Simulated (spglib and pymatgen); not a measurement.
An unreduced description of a crystal follows.

```cif
data_Ce2Ge4Mn4
_chemical_formula_sum 'Ce2 Ge4 Mn4'
_space_group_name_H-M_alt 'P 1'
_space_group_IT_number 1
_cell_length_a 11.67498
_cell_length_b 4.19533
_cell_length_c 11.67498
_cell_angle_alpha 68.940
_cell_angle_beta 150.560
_cell_angle_gamma 90.000
loop_
_space_group_symop_operation_xyz
  'x, y, z'
loop_
_atom_site_label
_atom_site_type_symbol
_atom_site_fract_x
_atom_site_fract_y
_atom_site_fract_z
_atom_site_occupancy
Ce1 Ce 0.85191 0.63860 0.20089 1
Ce2 Ce 0.35191 0.13860 0.20089 1
Ge1 Ge 0.35191 0.75528 0.58421 1
Ge2 Ge 0.35191 0.52192 0.81757 1
Ge3 Ge 0.85191 0.02192 0.81757 1
Ge4 Ge 0.85191 0.25528 0.58421 1
Mn1 Mn 0.85191 0.38860 0.95089 1
Mn2 Mn 0.35191 0.38860 0.45089 1
Mn3 Mn 0.85191 0.88860 0.45089 1
Mn4 Mn 0.35191 0.88860 0.95089 1
```

Q: Determine the space group and list the independent atoms.

A: Tetragonal, point group 4/mmm, Pearson symbol tI10; the primitive cell holds 5 atoms. Sites, in one of the equivalent choices of origin:

Space group I4/mmm (No. 139); a = b = 4.1953 Å, c = 10.8951 Å, α = β = γ = 90.00°

| atom | site | symmetry | x | y | z |
|---|---|---|---|---|---|
| Ce | 2a | 4/mmm | 0.0000 | 0.0000 | 0.0000 |
| Mn | 4d | -4m2 | 0.0000 | 0.5000 | 0.2500 |
| Ge | 4e | 4mm | 0.0000 | 0.0000 | 0.3833 |

Coordinates from mp-21089 of the Materials Project (computed, not measured). (spglib and pymatgen; tolerance 0.01 Å.)
